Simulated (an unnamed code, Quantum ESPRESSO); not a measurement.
**NaMg₆Al (P1, 8 atoms in the cell) computed with different codes at matched settings**

Relaxation of cell and atoms.

```xyz
8
Lattice="5.1133 0.0000 0.0000 0.0000 3.1955 5.5817 0.0000 -3.1955 5.5817" Properties=species:S:1:pos:R:3 pbc="T T T"
Na     2.5507    -0.0199     7.4257
Mg     2.5780     1.6118     4.6345
Mg     2.5555    -1.5900     4.6731
Mg    -0.0401     1.6318     6.4918
Mg    -0.0184    -1.6330     6.5301
Mg    -0.0129    -0.0030     3.6951
Mg     0.0258    -0.0023     9.3333
Al     2.5880     0.0045     1.8695
```

Shared settings, as the unnamed code writes them: kpoints.mp_grid.grid = 3 3 3; scf.occupations.method = gaussian; scf.occupations.width = 0.0073 Ry. Potentials and cutoffs stand in the table.

| code | model | final volume (Å³/atom) | cutoff |
|---|---|---|---|
| unnamed code | PBEsol, PAW files made with PBE | 22.49 | default |
| Quantum ESPRESSO | PBEsol, GBRV 1.5 ultrasoft (PBESOL) pseudopotentials | 22.47 | 40 Ry |

The spread over the programs that give each value: final volume within 0.02 Å³/atom.

The programs treat the finite-basis stress differently while the cell relaxes: the unnamed code adds an estimate of it.

The shared mesh is coarse (it stands for a supercell whose shortest vector is 15 Å), so the values are not converged in it.

The starting cell comes from a database of computed structures (which also holds hypothetical and non-ambient phases and stackings), without a prior relaxation at this level. Its atoms were displaced at random from the sites of space group no. 38.

Left out of this page: SIESTA (failed or unconverged).

Keys are those of the unnamed code.
